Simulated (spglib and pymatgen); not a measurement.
Space group P4/nmm, origin choice 1 (No. 129); a = b = 4.4778 Å, c = 9.0684 Å, α = β = γ = 90.00°

```csv
atom,site,symmetry,x,y,z
Sm,2c,4mm,0.5000,0.0000,0.2715
Te,2a,-4m2,0.0000,0.0000,0.0000
Te,2c,4mm,0.0000,0.5000,0.3709
```

The cell is strained by -3 % along [001]; perpendicular directions and fractional coordinates are kept.

Q: Which space group has the crystal after this change?

A: Tetragonal, point group 4/mmm (order 16, from 16), Pearson symbol tP6. (No energy is implied.) Sites in one of the equivalent settings:

Space group P4/nmm, origin choice 1 (No. 129); a = b = 4.478 Å, c = 8.796 Å, α = β = γ = 90.00°

| atom | site | symmetry | x | y | z |
|---|---|---|---|---|---|
| Sm | 2c | 4mm | 0.5000 | 0.0000 | 0.2715 |
| Te | 2a | -4m2 | 0.0000 | 0.0000 | 0.0000 |
| Te | 2c | 4mm | 0.0000 | 0.5000 | 0.3709 |

Coordinates from mp-1019266 of the Materials Project (computed, not measured). By spglib and pymatgen, symprec 0.01 Å.
